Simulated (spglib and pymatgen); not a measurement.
Simulated powder pattern, Cu Kα1, λ = 1.54056 Å (kinematic, ideal powder, no thermal factors, no anomalous dispersion; the 14 strongest lines at most, above 1 %, up to 2θ = 90°):

| 2θ (°) | I/Imax (%) |
|---|---|
| 31.00 | 33 |
| 32.87 | 29 |
| 35.54 | 40 |
| 35.74 | 41 |
| 37.99 | 69 |
| 38.05 | 100 |
| 39.56 | 21 |
| 40.94 | 21 |
| 42.78 | 39 |
| 44.32 | 29 |
| 44.49 | 55 |
| 44.50 | 27 |
| 45.56 | 52 |
| 70.15 | 24 |

Question: To which candidate does the pattern belong?
A) Yb2InCu2, P4/mbm (No. 127), a = b = 7.5149 Å, c = 3.7379 Å, α = β = γ = 90.00°
B) YbInCu4, F-43m (No. 216), a = b = c = 7.1750 Å, α = β = γ = 90.00°
C) Hf2InCu2, P4₂/mnm (No. 136), a = b = 7.1605 Å, c = 6.7160 Å, α = β = γ = 90.00°
D) CeInCu5, Pnma (No. 62), a = 8.2924 Å, b = 5.0477 Å, c = 10.5348 Å, α = β = γ = 90.00°

Answer: D, CeInCu5, Pnma (No. 62), a = 8.2924 Å, b = 5.0477 Å, c = 10.5348 Å, α = β = γ = 90.00°

Other candidates: Hf2InCu2, DFT-relaxed, Materials Project mp-1212597; YbInCu4, DFT-relaxed, Materials Project mp-569661; Yb2InCu2, DFT-relaxed, Materials Project mp-21500.

Coordinates from mp-1214036 of the Materials Project (computed, not measured). Analysis: spglib and pymatgen, 0.01 Å.
